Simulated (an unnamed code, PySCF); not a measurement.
C₂H₃ClO₂Si, SMILES O1[SiH](OC=C1)Cl. Atoms are numbered in the order given.

```xyz
9

Cl     1.9826     0.4818     0.0000
Si     0.2732    -0.6632     0.0000
O     -0.7758    -0.2347     1.2483
C     -1.8771     0.3774     0.6708
C     -1.8771     0.3774    -0.6708
O     -0.7758    -0.2347    -1.2483
H      0.6628    -2.0805     0.0000
H     -2.6194     0.7936     1.3494
H     -2.6194     0.7936    -1.3494
```
Charge 0, spin multiplicity 1.

Geometry optimised at B3LYP-D3(BJ)/def2-SVP. This is a generated structure with no PubChem entry under its InChIKey; it may be hypothetical.

Two levels are set side by side: PBE-D3(BJ)/def2-SVP (unnamed code) and B3LYP-D3(BJ)/def2-SVP (unnamed code). Each level has its own optimised geometry; the coordinates shown are those of the second. Frequencies come from the Hessian of PySCF at each geometry. Differences are taken from unrounded values.

```json
[
 {"quantity": "mean bond length (Å)", "B3LYP-D3(BJ)": "1.466", "PBE-D3(BJ)": "1.475", "PBE-D3(BJ) minus B3LYP-D3(BJ)": "0.010"},
 {"quantity": "bond Cl1–Si2 (Å)", "B3LYP-D3(BJ)": "2.057", "PBE-D3(BJ)": "2.064", "PBE-D3(BJ) minus B3LYP-D3(BJ)": "0.007"},
 {"quantity": "bond Si2–O3 (Å)", "B3LYP-D3(BJ)": "1.686", "PBE-D3(BJ)": "1.701", "PBE-D3(BJ) minus B3LYP-D3(BJ)": "0.015"},
 {"quantity": "bond Si2–O6 (Å)", "B3LYP-D3(BJ)": "1.686", "PBE-D3(BJ)": "1.701", "PBE-D3(BJ) minus B3LYP-D3(BJ)": "0.015"},
 {"quantity": "bond O3–C4 (Å)", "B3LYP-D3(BJ)": "1.386", "PBE-D3(BJ)": "1.390", "PBE-D3(BJ) minus B3LYP-D3(BJ)": "0.004"},
 {"quantity": "bond C4–C5 (Å)", "B3LYP-D3(BJ)": "1.342", "PBE-D3(BJ)": "1.352", "PBE-D3(BJ) minus B3LYP-D3(BJ)": "0.011"},
 {"quantity": "bond C5–O6 (Å)", "B3LYP-D3(BJ)": "1.386", "PBE-D3(BJ)": "1.390", "PBE-D3(BJ) minus B3LYP-D3(BJ)": "0.004"},
 {"quantity": "bond Si2–H7 (Å)", "B3LYP-D3(BJ)": "1.470", "PBE-D3(BJ)": "1.484", "PBE-D3(BJ) minus B3LYP-D3(BJ)": "0.014"},
 {"quantity": "bond C4–H8 (Å)", "B3LYP-D3(BJ)": "1.088", "PBE-D3(BJ)": "1.097", "PBE-D3(BJ) minus B3LYP-D3(BJ)": "0.008"},
 {"quantity": "bond C5–H9 (Å)", "B3LYP-D3(BJ)": "1.088", "PBE-D3(BJ)": "1.097", "PBE-D3(BJ) minus B3LYP-D3(BJ)": "0.008"},
 {"quantity": "highest harmonic wavenumber (cm⁻¹)", "B3LYP-D3(BJ)": "3269", "PBE-D3(BJ)": "3199", "PBE-D3(BJ) minus B3LYP-D3(BJ)": "-70"},
 {"quantity": "mean harmonic wavenumber (cm⁻¹)", "B3LYP-D3(BJ)": "1101", "PBE-D3(BJ)": "1066", "PBE-D3(BJ) minus B3LYP-D3(BJ)": "-35"},
 {"quantity": "zero-point energy (kcal/mol)", "B3LYP-D3(BJ)": "33.06", "PBE-D3(BJ)": "32.01", "PBE-D3(BJ) minus B3LYP-D3(BJ)": "-1.05"}
]
```

Exact exchange shortens and stiffens bonds; PBE has none. Differences between two approximate levels are no errors against the true value.
